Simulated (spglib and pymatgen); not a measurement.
Space group Cmcm (No. 63); a = 3.542 Å, b = 10.803 Å, c = 5.335 Å, α = β = γ = 90.00°

| atom | site | symmetry | x | y | z |
|---|---|---|---|---|---|
| Na | 4c | m2m | 0.0000 | 0.2879 | 0.2500 |
| Cu | 4c | m2m | 0.0000 | 0.0033 | 0.2500 |
| O | 8f | m.. | 0.0000 | 0.1143 | 0.5063 |

In the conventional cell, repeated periodically, the Na atom at (0.0000, 0.2879, 0.2500) of the first cell is removed; no atom relaxes.

Give the symmetry of the changed crystal and its independent sites.

Orthorhombic, point group mm2 (order 4, from 8), Pearson symbol oP15. (No energy is implied.) Sites in one of the equivalent settings:

Space group Pmm2 (No. 25); a = 3.542 Å, b = 5.335 Å, c = 10.803 Å, α = β = γ = 90.00°

| atom | site | symmetry | x | y | z |
|---|---|---|---|---|---|
| Na | 1d | mm2 | 0.5000 | 0.5000 | 0.2121 |
| Na | 1a | mm2 | 0.0000 | 0.0000 | 0.2879 |
| Cu | 1d | mm2 | 0.5000 | 0.5000 | 0.4967 |
| Cu | 1a | mm2 | 0.0000 | 0.0000 | 0.0033 |
| O | 2g | m.. | 0.0000 | 0.2563 | 0.1143 |
| O | 2h | m.. | 0.5000 | 0.2437 | 0.3857 |
| Na | 1c | mm2 | 0.5000 | 0.0000 | 0.7879 |
| Cu | 1b | mm2 | 0.0000 | 0.5000 | 0.9967 |
| Cu | 1c | mm2 | 0.5000 | 0.0000 | 0.5033 |
| O | 2h | m.. | 0.5000 | 0.2563 | 0.6143 |
| O | 2g | m.. | 0.0000 | 0.2437 | 0.8857 |

Structure: Materials Project mp-997041, relaxed with DFT. Worked out with spglib and pymatgen to 0.01 Å.
